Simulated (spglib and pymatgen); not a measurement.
Space group P6₃ (No. 173); a = 9.8418 Å, b = 9.8418 Å, c = 6.1031 Å, α = 90.00°, β = 90.00°, γ = 120.00°

| atom | site | symmetry | x | y | z |
|---|---|---|---|---|---|
| Gd | 6c | 1 | 0.3775 | 0.2349 | 0.2377 |
| Mn | 2a | 3.. | 0.0000 | 0.0000 | 0.0336 |
| Al | 2b | 3.. | 0.3333 | 0.6667 | 0.1614 |
| S | 6c | 1 | 0.0957 | 0.2418 | 0.3052 |
| S | 6c | 1 | 0.0967 | 0.5792 | 0.0043 |
| S | 2b | 3.. | 0.6667 | 0.3333 | 0.0283 |

The cell is strained by -3 % along [100]; perpendicular directions and fractional coordinates are kept.

Task: Give the symmetry of the changed crystal and its independent sites.

Result: Monoclinic, point group 2 (order 2, from 6), Pearson symbol mP24. Sites in one of the equivalent settings:

Space group P2₁ (No. 4); a = 9.547 Å, b = 6.103 Å, c = 9.769 Å, α = 90.00°, β = 119.25°, γ = 90.00°

```
atom  site  symmetry       x       y       z
----  ----  --------  ------  ------  ------
Gd      2a         1  0.1426  0.2623  0.3775
Gd      2a         1  0.2349  0.2623  0.8574
Gd      2a         1  0.3775  0.7623  0.2349
Mn      2a         1  0.0000  0.4664  0.0000
Al      2a         1  0.6667  0.3386  0.3333
S       2a         1  0.0957  0.6948  0.2418
S       2a         1  0.8538  0.1948  0.0957
S       2a         1  0.2418  0.1948  0.1462
S       2a         1  0.5792  0.4957  0.4824
S       2a         1  0.0967  0.9957  0.5792
S       2a         1  0.5176  0.4957  0.0967
S       2a         1  0.3333  0.4717  0.6667
```

Structure: Materials Project mp-1191013, relaxed with DFT. Worked out with spglib and pymatgen to 0.01 Å.
